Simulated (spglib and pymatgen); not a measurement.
Total pair distribution g(r) of the ideal crystal, all pairs weighted alike, broadened by a Gaussian of σ = 0.08 Å:

```
r (Å) | g(r)
      3.0 |  0.00
      3.1 |  0.01
      3.2 | # 0.25
      3.3 | ############# 2.63
      3.4 | ############################## 6.31
      3.5 | ################# 3.64
      3.6 | ########## 2.11
      3.7 | ###################### 4.62
      3.8 | ################# 3.65
      3.9 | #### 0.82
      4.0 |  0.05
      4.1 |  0.00
      4.2 |  0.00
      4.3 |  0.00
      4.4 |  0.00
      4.5 |  0.00
      4.6 |  0.00
      4.7 |  0.00
      4.8 |  0.03
      4.9 | ## 0.52
      5.0 | ########### 2.25
      5.1 | ############ 2.46
      5.2 | ###### 1.20
      5.3 | ##### 0.96
      5.4 | ## 0.35
      5.5 |  0.03
      5.6 |  0.00
      5.7 |  0.00
      5.8 |  0.00
      5.9 |  0.00
      6.0 |  0.01
```

**Question.** To which candidate does the pair distribution belong?
A. Tl3Bi, P6₃/mmc (No. 194), a = b = 7.4707 Å, c = 5.2914 Å, α = β = 90.00°, γ = 120.00°
B. TlI, Cmcm (No. 63), a = 4.6755 Å, b = 13.0882 Å, c = 5.2437 Å, α = β = γ = 90.00°
C. InBi, P4/nmm, origin choice 1 (No. 129), a = b = 4.9108 Å, c = 5.2223 Å, α = β = γ = 90.00°
D. TlF, P4/nmm, origin choice 1 (No. 129), a = b = 3.6889 Å, c = 6.2236 Å, α = β = γ = 90.00°

**Answer.** A, Tl3Bi, P6₃/mmc (No. 194), a = b = 7.4707 Å, c = 5.2914 Å, α = β = 90.00°, γ = 120.00°

Other candidates: InBi, DFT-relaxed, Materials Project mp-23313; TlI, DFT-relaxed, Materials Project mp-22858; TlF, DFT-relaxed, Materials Project mp-557835.

Coordinates from mp-1006059 of the Materials Project (computed, not measured). Worked out with spglib and pymatgen to 0.01 Å.
